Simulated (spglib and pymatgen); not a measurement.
An unreduced description of a crystal follows.

```yaml
crystal:
  lattice:
    - [15.54976, 0.00000, 0.00000]
    - [7.77488, 4.13666, 0.00000]
    - [5.55703, -4.13666, 6.45731]
  atoms:
    - { symbol: Pb, position: [0.89554, 0.33120, 0.86912] }
    - { symbol: Pb, position: [0.14680, 0.32868, 0.36912] }
    - { symbol: S, position: [0.50254, 0.11557, 0.08263] }
    - { symbol: S, position: [0.01187, 0.03853, 0.12115] }
    - { symbol: S, position: [0.71843, 0.12541, 0.62115] }
    - { symbol: S, position: [0.32466, 0.97133, 0.58263] }
    - { symbol: S, position: [0.53980, 0.54431, 0.15561] }
    - { symbol: S, position: [0.71768, 0.68855, 0.65561] }
    - { symbol: S, position: [0.03047, 0.62135, 0.11709] }
    - { symbol: S, position: [0.32391, 0.53447, 0.61709] }
    - { symbol: Tl, position: [0.90969, 0.81770, 0.85386] }
    - { symbol: Tl, position: [0.66271, 0.81166, 0.35386] }
    - { symbol: Tl, position: [0.37963, 0.84822, 0.88438] }
    - { symbol: Tl, position: [0.13265, 0.84218, 0.38438] }
    - { symbol: Zr, position: [0.39379, 0.33470, 0.86912] }
    - { symbol: Zr, position: [0.64855, 0.32518, 0.36912] }
```

Task: Reduce this cell to its standard setting and name the space group.

Result: Monoclinic, point group 2/m, Pearson symbol mS32; the primitive cell holds 16 atoms. Sites, in one of the equivalent choices of origin:

Space group C2/c (No. 15); a = 15.550 Å, b = 8.273 Å, c = 6.828 Å, α = γ = 90.00°, β = 108.96°

```tsv
atom	site	symmetry	x	y	z
Zr	4e	2	0.0000	0.1226	0.2500
Tl	8f	1	0.2498	0.3735	0.2347
Pb	4e	2	0.0000	0.6244	0.2500
S	8f	1	0.0960	0.1033	0.0020
S	8f	1	0.1059	0.3389	0.4635
```

Structure: Materials Project mp-1188093, relaxed with DFT. Worked out with spglib and pymatgen to 0.01 Å.
